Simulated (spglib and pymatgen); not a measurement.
## HfCrAgS4: one structure

The cell below is in an arbitrary setting: basis, origin, orientation and order of atoms are not standard.

```
HfCrAgS4
1.0
   -2.91308     6.16857    -2.85219
    3.51567     0.73442     0.27190
    3.88508     1.21278    -5.79666
Ag Cr Hf S
1 1 1 4
Direct
  0.55889   0.01111   0.79311
  0.06983   0.49070   0.56899
  0.05567   0.50422   0.04839
  0.27551   0.03438   0.12815
  0.86017   0.93677   0.51809
  0.28607   0.06844   0.59937
  0.82921   0.93144   0.00794
```

Problem. Determine the space group and list the independent atoms.

Solution. Monoclinic, point group m, Pearson symbol mS14; the primitive cell holds 7 atoms. Sites, in one of the equivalent choices of origin:

Space group Cm (No. 8); a = 14.178 Å, b = 3.602 Å, c = 6.099 Å, α = 90.00°, β = 114.62°, γ = 90.00°

```json
[
 {"atom": "Hf", "site": "2a", "symmetry": "m", "x": "0.2533", "y": "0.5000", "z": "0.7673"},
 {"atom": "Cr", "site": "2a", "symmetry": "m", "x": "0.2462", "y": "0.0000", "z": "0.2325"},
 {"atom": "Ag", "site": "2a", "symmetry": "m", "x": "0.0017", "y": "0.5000", "z": "0.5193"},
 {"atom": "S", "site": "2a", "symmetry": "m", "x": "0.1381", "y": "0.5000", "z": "0.9859"},
 {"atom": "S", "site": "2a", "symmetry": "m", "x": "0.3665", "y": "0.0000", "z": "0.0342"},
 {"atom": "S", "site": "2a", "symmetry": "m", "x": "0.1433", "y": "0.0000", "z": "0.4677"},
 {"atom": "S", "site": "2a", "symmetry": "m", "x": "0.3510", "y": "0.5000", "z": "0.4931"}
]
```

Coordinates from mp-1246783 of the Materials Project (computed, not measured). By spglib and pymatgen, symprec 0.01 Å.
